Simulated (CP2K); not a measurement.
Consider 2-borylpyrrole at its PBE geometry (Å).

```xyz
12

B     2.1062   -0.1175    0.2321
C     0.6228    0.0203    0.0419
C    -0.1703    1.1168   -0.3642
C    -1.5221    0.7331   -0.3627
C    -1.5638   -0.6057    0.0428
N    -0.2910   -1.0159    0.2771
H     2.5724   -1.1610    0.6058
H     2.8256    0.8151    0.0154
H     0.2315    2.0892   -0.6315
H    -2.3839    1.3385   -0.6226
H    -2.4096   -1.2721    0.1761
H    -0.0178   -1.9408    0.5896
```

Method: CP2K XAS_TDP, all-electron GAPW, PBEh(45%), aug-cc-pVDZ, TDA, no relativity.

Q: Predict the bright core excitations at the C K edge.

Leading lines: C2 283.37 eV, C3 280.89 eV, C4 282.27 eV and C5 282.00 eV. The leading line of an atom is its first one with 35 % of the strongest within 2.5 eV of its lowest line over the strength cut. 

The first six lines of each atom with a strength over 0.0015:

```csv
atom,energy (eV),states,"strength, one atom"
"C2 (bonded to B, C and N)",281.48,1,0.0099
,283.37,1,0.0462
,284.50,1,0.0016
,285.81,1,0.0019
,285.85,1,0.0060
,286.10,1,0.0032
C3 (bonded to 2 C and H),280.89,1,0.0450
,284.40,1,0.0070
,284.42,1,0.0074
,284.97,1,0.0038
,285.70,1,0.0025
,286.12,1,0.0054
C4 (bonded to 2 C and H),282.27,1,0.0253
,282.43,1,0.0275
,284.05,1,0.0083
,284.76,1,0.0022
,285.51,1,0.0032
,286.38,1,0.0018
"C5 (bonded to C, N and H)",282.00,1,0.0499
,284.97,1,0.0120
,285.18,1,0.0082
,286.01,1,0.0017
,286.35,1,0.0017
,286.64,1,0.0016
```

Lines are vertical, at one geometry, with no vibrational structure. Without a correction of the core level, line positions, and the gaps between valence and Rydberg lines, follow the share of exact exchange. At this level such K lines come out 3 to 6 eV under measured ones. These values hold no scalar relativity, about 0.1 eV for C 1s. Rydberg lines, and the discretised continuum above threshold, depend on the basis and the box.

The run (CP2K, core-level spectrum, PBEh(45%), all-electron, C4H6BN, 12 atoms, basis aug-cc-pVDZ) took 1.9 min on 2 threads of Arm Neoverse V1, shared host.

[Banner, clock and machine lines of the logs are left out without a mark of their own.]

[Logs are printed without paths, hosts, clocks, repeated set-up lines and the standing remarks that a program may print on its own settings, such as how far it seeks lower states.]

[Hosts, paths, dates, database ids (printed as entryN), source tags and the programs' standing remarks are cut or masked in the printed files.]
